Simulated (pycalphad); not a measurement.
Source of the numbers: pycalphad with the COST 507 light-alloy database (1999); pressure 1 atm. The database dates from 1999; later assessments differ in places, in temperatures and in the compounds included. Amounts are mole fractions of atoms.

**Question.** Give the equilibrium state of Al-1.09Sn-0.38Zn (at.%) at 625 K.

**Answer.** FCC_A1, fraction 0.988, with 0.03 Sn, 0.37 Zn at.%; LIQUID, fraction 0.012, with 91.4 Sn, 1.1 Zn at.%.

**Question.** Give the equilibrium state of Al-1.09Sn-0.38Zn (at.%) at 350 K.

**Answer.** FCC_A1, fraction 0.989, with <0.01 Sn, 0.38 Zn at.%; BCT_A5, fraction 0.011, with 99.84 Sn, 0.08 Zn at.%.

FCC_A1 is fcc; BCT_A5 is bct (Sn).
